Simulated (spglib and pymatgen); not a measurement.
Space group P6₃/mmc (No. 194); a = 8.9622 Å, b = 8.9622 Å, c = 8.7661 Å, α = 90.00°, β = 90.00°, γ = 120.00°

| atom | site | symmetry | x | y | z |
|---|---|---|---|---|---|
| Pr | 2b | -6m2 | 0.0000 | 0.0000 | 0.2500 |
| Pr | 2d | -6m2 | 0.6667 | 0.3333 | 0.2500 |
| Zn | 12k | .m. | 0.3249 | 0.1625 | 0.0175 |
| Zn | 12j | m.. | 0.0446 | 0.3746 | 0.2500 |
| Zn | 6g | .2/m. | 0.5000 | 0.5000 | 0.5000 |
| Zn | 4f | 3m. | 0.3333 | 0.6667 | 0.1039 |

**Question.** Decompose the zone-centre vibrations into irreducible representations and say which are IR or Raman active.

**Answer.** Point group 6/mmm, 38 atoms in the primitive cell, 114 modes. Γ = 5A1g + 3A2g + 6B1g + 2B2g + 6E1g + 10E2g + 3A1u + 8A2u + 4B1u + 7B2u + 13E1u + 9E2u. Acoustic: A2u + E1u. IR active: 7A2u + 12E1u. Raman active: 5A1g + 6E1g + 10E2g. Silent: 3A2g + 6B1g + 2B2g + 3A1u + 4B1u + 7B2u + 9E2u. (Labels as in phonopy's character tables, standard setting.)

Structure: Materials Project mp-976812, relaxed with DFT. Worked out with spglib and pymatgen to 0.01 Å.
